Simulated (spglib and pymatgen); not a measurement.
Simulated powder pattern, Cu Kα, λ = 1.54184 Å (kinematic, ideal powder, no thermal factors, no anomalous dispersion; the 14 strongest lines at most, above 1 %, up to 2θ = 90°):

```
2θ (°)  I/Imax (%)
------  ----------
14.03           11
23.82           28
28.27           11
31.22          100
32.38           69
42.62           12
42.98           14
43.51           31
46.44           37
54.82           17
56.15           11
57.03           37
65.12           14
67.78           11
```

Task: Pick the candidate that matches the pattern.
A) Nd7V(Se2O)4, Pbam (No. 55), a = 14.4829 Å, b = 15.8476 Å, c = 4.0479 Å, α = β = γ = 90.00°
B) Sr2VWO6, Fm-3m (No. 225), a = b = c = 8.0846 Å, α = β = γ = 90.00°
C) Sr2V3BiO11, P-1 (No. 2), a = 7.0946 Å, b = 7.1298 Å, c = 10.3786 Å, α = 99.23°, β = 95.93°, γ = 92.90°
D) SrNdVO4, I4mm (No. 107), a = b = 3.9104 Å, c = 12.6277 Å, α = β = γ = 90.00°

Result: D, SrNdVO4, I4mm (No. 107), a = b = 3.9104 Å, c = 12.6277 Å, α = β = γ = 90.00°

Other candidates: Nd7V(Se2O)4, DFT-relaxed, Materials Project mp-704623; Sr2VWO6, DFT-relaxed, Materials Project mp-1519311; Sr2V3BiO11, DFT-relaxed, Materials Project mp-556533.

Structure: Materials Project mp-1217977, relaxed with DFT. (spglib and pymatgen; tolerance 0.01 Å.)
